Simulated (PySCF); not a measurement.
Mean harmonic wavenumber (cm⁻¹) of eight boron compounds: PBE-D3(BJ) beside B3LYP-D3(BJ), computed with PySCF for isolated molecules in the bases named; differences from unrounded values. The eight are the first of their class met in an unordered collection, after screening for sound electronic states; none was chosen by its value. Each level has its own optimised geometry.

```
molecule                                                                                                                          basis  B3LYP-D3(BJ)  PBE-D3(BJ)  difference
-----------------------------------------------------------------------------------------------------------------------------  --------  ------------  ----------  ----------
C3H5BO, SMILES OB1C=CC1                                                                                                        def2-SVP          1415        1377         -38
C₂H₆BNO, SMILES NB1CCO1                                                                                                        def2-SVP          1461        1423         -38
C4H10BN, SMILES C[C@H]1CCB1N                                                                                                   def2-SVP          1467        1430         -36
C2H2BFO2, SMILES O=C1COB1F                                                                                                     def2-SVP          1157        1121         -37
C3H7BO2, SMILES CB(C)OC=O                                                                                                      def2-SVP          1345        1308         -37
C₂H₃BF₂O, SMILES C(=C)(F)B(O)F                                                                                                 def2-SVP          1191        1157         -34
C₂H₅BFNO, SMILES B1(OC[C@@H]1F)N                                                                                               def2-SVP          1344        1307         -37
B(F)(Me)2(NH3) (C2H9BFN), SMILES CB(C)F.N (of its parts, which are bonded in the computed structure), neutral, multiplicity 1  def2-SVP          1456        1421         -35
```

PBE-D3(BJ) lies below B3LYP-D3(BJ) in 8 and above it in 0 of the eight; the mean signed difference is -36 and the largest -38 cm⁻¹.
